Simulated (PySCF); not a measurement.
C4H6ClF, SMILES C=C(Cl)[C@H](C)F.

Geometry optimised at PBE-D3(BJ)/def2-SVP. The structure was generated by enumeration; whether it is a known compound was not checked. One conformer was computed; it need not be the lowest.

Level of theory: PBE-D3(BJ)/def2-SVP in PySCF 2.14.0.

Frequencies are harmonic and unscaled.

Computed normal modes with their intensities:
```
mode  ν (cm⁻¹)  IR (km/mol)  moving atoms (share of kinetic energy)
----  --------  -----------  --------------------------------------
1           79          2.3         C 45 %, F 23 %, H 19 %, Cl 13 %
2          216          2.9                 C 48 %, Cl 26 %, H 18 %
3          230          0.8                          H 89 %, C 10 %
4          285          0.7                  C 50 %, H 30 %, F 12 %
5          334          0.5         F 36 %, C 35 %, H 17 %, Cl 12 %
6          404          4.9         C 39 %, H 27 %, F 23 %, Cl 12 %
7          443          1.1         F 30 %, C 28 %, Cl 26 %, H 16 %
8          570          8.7                          C 75 %, H 20 %
9          690         10.7                          H 64 %, C 29 %
10         717         16.8                          H 58 %, C 33 %
11         818          7.4                          H 47 %, C 46 %
12         856         36.9                          H 73 %, C 27 %
13         901         12.3                  H 50 %, C 33 %, F 17 %
14        1028         12.7                          H 58 %, C 40 %
15        1074         81.4                   C 56 %, H 34 %, F 9 %
16        1089         31.1                          C 65 %, H 29 %
17        1141          0.4                          C 51 %, H 44 %
18        1290          5.9                          H 73 %, C 27 %
19        1304          1.9                          H 77 %, C 22 %
20        1333         25.5                          H 72 %, C 28 %
21        1337         10.9                          H 80 %, C 20 %
22        1407          7.2                                  H 96 %
23        1417          2.6                                  H 93 %
24        1664         43.2                                  C 93 %
25        2951         22.6                                  H 92 %
26        2989          8.7                                  H 97 %
27        3088          9.0                          H 90 %, C 10 %
28        3097          4.9                           H 91 %, C 9 %
29        3104          1.2                                  H 95 %
30        3214          0.3                          H 89 %, C 11 %
```
